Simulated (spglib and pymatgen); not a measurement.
```cif
data_Cr4Ho4O12
_chemical_formula_sum 'Ho4 Cr4 O12'
_space_group_name_H-M_alt 'Pnma'
_space_group_IT_number 62
_space_group_name_Hall '-P 2ac 2n'
_cell_length_a 5.52912
_cell_length_b 7.52658
_cell_length_c 5.21129
_cell_angle_alpha 90.000
_cell_angle_beta 90.000
_cell_angle_gamma 90.000
loop_
_space_group_symop_operation_xyz
  'x, y, z'
  '-x, -y, -z'
  '-x+1/2, -y, z+1/2'
  'x+1/2, y, -z+1/2'
  'x+1/2, -y+1/2, -z+1/2'
  '-x+1/2, y+1/2, z+1/2'
  '-x, y+1/2, -z'
  'x, -y+1/2, z'
loop_
_atom_site_label
_atom_site_type_symbol
_atom_site_symmetry_multiplicity
_atom_site_Wyckoff_symbol
_atom_site_fract_x
_atom_site_fract_y
_atom_site_fract_z
_atom_site_occupancy
Ho1 Ho 4 c 0.06977 0.25000 0.98018 1
Cr1 Cr 4 b 0.00000 0.00000 0.50000 1
O1 O 4 c 0.46113 0.25000 0.11212 1
O2 O 8 d 0.19639 0.55718 0.19135 1
```

Treat the ions as point charges Ho +3, Cr +3, O -2: what are the Madelung potentials and the lattice sum per formula unit?

Ewald energy -170.29 eV per HoCrO3 (-16430 kJ/mol). Potentials: Ho (4c) -30.58 V, Cr (4b) -36.16 V, O (4c) 23.63 V, O (8d) 23.28 V (zero of potential: the cell average). This is the point-charge term alone, without repulsion, polarisation or covalency.

Structure: Materials Project mp-756834, relaxed with DFT. (spglib and pymatgen; tolerance 0.01 Å.)
